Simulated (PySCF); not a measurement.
Gas-phase reaction: 2 C3H5 (allyl) + 5 C2H6 = 4 C4H10 (isobutane)

Computed with PySCF and rigid-rotor harmonic-oscillator thermochemistry at 1 bar. The comparison is the NASA 1993 polynomial table, which mixes measured and estimated data. † marks an energy on the PBE0/def2-TZVP geometry and frequencies. Open shells (unrestricted): C3H5 (allyl) (multiplicity 2); the rest are closed-shell singlets. The table's entry may be an old estimate for C3H5 (allyl) (not checked at source).

r2SCAN/def2-TZVP† gives ΔH°(298 K) = -397.5 kJ.

Q: What does LDA/def2-TZVP† give, and where does the table lie?

A: LDA/def2-TZVP†: -576.1 kJ. Table: -458.7 kJ.
